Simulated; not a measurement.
## How a calculation on a (100) slab of GePd (parent structure as set up here; 8 atoms in the cell) responds to its settings

```yaml
crystal:
  lattice:
    - [3.43759, 0.00000, 0.00000]
    - [0.00000, 3.35492, 0.00000]
    - [0.00000, 0.00000, 23.92340]
  atoms:
    - { symbol: Ge, position: [0.16928, 0.50250, 0.29319] }
    - { symbol: Ge, position: [0.66719, 0.49819, 0.41649] }
    - { symbol: Ge, position: [0.16360, 0.49681, 0.54169] }
    - { symbol: Ge, position: [0.67701, 0.49403, 0.66642] }
    - { symbol: Pd, position: [0.66000, 0.99950, 0.33492] }
    - { symbol: Pd, position: [0.16417, 0.00321, 0.45798] }
    - { symbol: Pd, position: [0.66611, 0.00153, 0.58334] }
    - { symbol: Pd, position: [0.16598, 0.00422, 0.70598] }
```

Base run A: the program with PBE, self-consistent single point.

Its settings: basis.ecutwfc = 420 eV; kpoints.mp_grid.grid = 7 7 1; hamiltonian.xc = pbe; hamiltonian.pseudopotentials = {kind: paw} (the program's default PAW files); scf.occupations.method = fermi_dirac; scf.occupations.width = 0.1 eV.

The starting cell was generated: these elements placed on a structure prototype, without a prior relaxation; it need not be a known phase or ordering of this composition. The slab is cut from that crystal, and its faces are unrelaxed. Its atoms were displaced at random. Spin polarisation is off. The two faces of this cut differ, and no dipole correction was used.

ΔF is the free energy per atom less that of run A. 

Run A gave: largest force (eV/Å) 0.853; TS (meV/atom) 12.5; k-points 25.

Runs:
- B: kpoints.mp_grid.grid, scf.occupations.width = 5 5 1, 0.03 eV
- C: kpoints.mp_grid.grid, scf.occupations.width = 5 5 1, 0.1 eV
- D: kpoints.mp_grid.grid, scf.occupations.width = 5 5 1, 0.3 eV
- E: kpoints.mp_grid.grid, scf.occupations.width = 5 6 1, 0.03 eV
- F: kpoints.mp_grid.grid, scf.occupations.width = 5 6 1, 0.1 eV
- G: kpoints.mp_grid.grid, scf.occupations.width = 5 6 1, 0.3 eV
- H: kpoints.mp_grid.grid, scf.occupations.width = 7 7 1, 0.03 eV
- I: kpoints.mp_grid.grid, scf.occupations.width = 7 7 1, 0.3 eV
- J: kpoints.mp_grid.grid, scf.occupations.width = 8 8 1, 0.03 eV
- K: kpoints.mp_grid.grid, scf.occupations.width = 8 8 1, 0.1 eV
- L: kpoints.mp_grid.grid, scf.occupations.width = 8 8 1, 0.3 eV

### Question
What does run J change against A?

### Answer
The free energy goes up by 8.9 meV/atom and the largest force goes from 0.853 to 0.757 eV/Å.

### Question
What does run L change against A?

### Answer
The free energy goes down by 58.0 meV/atom and the largest force goes from 0.853 to 0.736 eV/Å.

```tsv
run	ΔF (meV/atom)	largest force (eV/Å)	TS (meV/atom)	k-points
A	0.00	0.853	12.5	25
B	16.0	0.920	3.0	13
C	6.5	0.865	17.3	13
D	-56.9	0.763	143.1	13
E	8.8	0.810	1.4	16
F	2.2	0.816	14.2	16
G	-57.4	0.759	140.1	16
H	5.6	0.894	1.2	25
I	-58.0	0.739	139.4	25
J	8.9	0.757	1.3	34
K	2.4	0.797	14.5	34
L	-58.0	0.736	140.3	34
```

Keys are those of the program.
